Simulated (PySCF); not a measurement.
Gas-phase reaction: 3 H3SiCCH + 6 H = 3 CH3SiH2 + C3H3 (propargyl)

Method: PySCF energies plus ideal-gas RRHO corrections (1 bar). † marks an energy on the PBE0/def2-TZVP geometry and frequencies. CCSD(T) freezes the core. Open shells (unrestricted): H (multiplicity 2), CH3SiH2 (multiplicity 2), C3H3 (propargyl) (multiplicity 2); the rest are closed-shell singlets. CH3SiH2: computed as isolated molecules; such fragments, hydroxides, amides, oligomers or adducts are transient or little studied in the gas. CCSD(T) isn't extrapolated to the basis-set limit. Warning, large T1 diagnostic: C3H3 (propargyl) (CCSD(T)/def2-SVP†). Warning, spin contamination: C3H3 (propargyl) (CCSD(T)/def2-SVP†).

CCSD(T)/def2-SVP† gives ΔH°(298 K) = -1206 kJ.

Task: What do PBE0/def2-SVP†, ωB97M-V/def2-TZVP†, BLYP/def2-TZVP† give?

Result: PBE0/def2-SVP†: -1327 kJ; ωB97M-V/def2-TZVP†: -1237 kJ; BLYP/def2-TZVP†: -1235 kJ. For scale, ΔH°(298 K) is -1206 kJ at this level, -1237 kJ at ωB97M-V/def2-TZVP†, and runs from -1423 to -1067 kJ over the 20 levels computed.
